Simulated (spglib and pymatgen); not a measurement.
Film: ZrGeIr, Pnma (No. 62), a = 6.6073 Å, b = 4.0443 Å, c = 7.5425 Å, α = β = γ = 90.00°.

Substrate: Cu, Fm-3m (No. 225), a = b = c = 3.5774 Å, α = β = γ = 90.00°; face (110).

Q: How well do low-index faces of ZrGeIr match Cu (110)? Give a small common cell within about 3 % in length and 1 % in angle.

A: One answer among several that fit: lattice matching after Zur and McGill, cells up to 250 Å², about 3 % in length and 1 % in angle, strain as put on the film; geometry alone, chemistry at the interface ignored.

```
film face  film meshes  substrate meshes  area (Å²)  side 1 (Å)  side 2 (Å)  angle (°)  strain 1 (%)  strain 2 (%)
---------  -----------  ----------------  ---------  ----------  ----------  ---------  ------------  ------------
(100)                7                23      208.1       10.73       19.43       86.5          -3.0          +0.4
(010)                5                27      244.3        7.59       32.20       90.0          +0.6          -2.5
(001)                6                18      162.9       12.39       13.14       90.0          +2.1          -0.5
(110)             none                 –          –           –           –          –             –             –
```

Cu: The structure is the DFT-relaxed one (GGA, GGA+U or r2SCAN) of Materials Project entry mp-30.

Coordinates from mp-1095472 of the Materials Project (computed, not measured). Worked out with spglib and pymatgen to 0.01 Å.
